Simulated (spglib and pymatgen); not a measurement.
# GdLuAl4 in F-43m

Space group F-43m (No. 216); a = 7.829 Å, b = 7.829 Å, c = 7.829 Å, α = 90.00°, β = 90.00°, γ = 90.00°

```
atom  site  symmetry       x       y       z
----  ----  --------  ------  ------  ------
Gd      4d      -43m  0.7500  0.7500  0.7500
Lu      4a      -43m  0.0000  0.0000  0.0000
Al     16e       .3m  0.3750  0.3750  0.3750
```

### Question
Decompose the zone-centre vibrations into irreducible representations and say which are IR or Raman active.

### Answer
Point group -43m, 6 atoms in the primitive cell, 18 modes. Γ = A1 + E + T1 + 4T2. Acoustic: T2. IR active: 3T2. Raman active: A1 + E + 3T2. Silent: T1. (Labels as in phonopy's character tables, standard setting.)

Coordinates from mp-1224606 of the Materials Project (computed, not measured). Worked out with spglib and pymatgen to 0.01 Å.
